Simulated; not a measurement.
## Refining one setting for a (001) slab of Co (cut from a parent of space group no. 194; 4 atoms in the cell)

```yaml
crystal:
  lattice:
    - [2.43597, 0.00000, 0.00000]
    - [-1.21799, 2.10961, 0.00000]
    - [0.00000, 0.00000, 16.06610]
  atoms:
    - { symbol: Co, position: [0.00000, 0.00000, 0.68879], spin: 3.0 }
    - { symbol: Co, position: [0.00000, 0.00000, 0.43707], spin: 3.0 }
    - { symbol: Co, position: [0.33333, 0.66667, 0.31121], spin: 3.0 }
    - { symbol: Co, position: [0.66667, 0.33333, 0.56293], spin: 3.0 }
```
(The spins are starting values, not results.)

Level of theory: PBE (plane waves, PAW).

The starting cell comes from a database of computed structures (which also holds hypothetical and non-ambient phases and stackings), without a prior relaxation at this level. The slab is cut from that crystal, and its faces are unrelaxed. Its lattice was rescaled in the plane by a random factor within 2.5 % of one. The magnetic order is the one reached from the typed start; others were not searched systematically. The two faces of this cut differ, and no dipole correction was used.

Held fixed: kpoints.mp_grid.grid = 15 15 1; hamiltonian.xc = pbe; hamiltonian.pseudopotentials = {kind: paw} (the program's default PAW files); magnetization.spin_polarized = true; scf.occupations.method = cold; scf.occupations.width = 0.272 eV.

ΔF is the free energy per atom less that of the last row (840 eV).

The magnetic state is not the same in all runs (site moments differ, or a search went on to a lower state), so steps between rows are not convergence errors alone.

These are the values that this program gave, and no reference: magnetic slabs can end in a higher state.

The series runs over basis.ecutwfc = 170 eV; 210 eV; 250 eV; 295 eV; 335 eV; 380 eV; 420 eV; 485 eV; 545 eV; 630 eV; 735 eV; 840 eV.

### Question
From which setting on does the size of the net moment stay within 0.01 μB/atom of the last one?

### Answer
From basis.ecutwfc = 335 eV on; the one before it is off by 0.020 μB/atom.

```
basis.ecutwfc  ΔF (meV/atom)  largest force (eV/Å)  size of the net moment (μB/atom)  plane waves  iterations
-------------  -------------  --------------------  --------------------------------  -----------  ----------
170 eV               54537.4                 4.759                              0.00          437          17
210 eV               15976.6                 1.731                              1.63          547          20
250 eV                4309.2                 0.502                              1.66          743          23
295 eV                 728.2                 0.588                              1.67          975          19
335 eV                 107.1                 0.592                              1.68         1175          19
380 eV                  11.2                 0.593                              1.69         1359          23
420 eV                   4.6                 0.593                              1.69         1559          23
485 eV                   2.2                 0.593                              1.69         2031          23
545 eV                  0.95                 0.592                              1.69         2413          17
630 eV                  0.45                 0.593                              1.69         2885          24
735 eV                  0.08                 0.593                              1.69         3803          23
840 eV                  0.00                 0.593                              1.69         4539          24
```

Keys are those of the program.
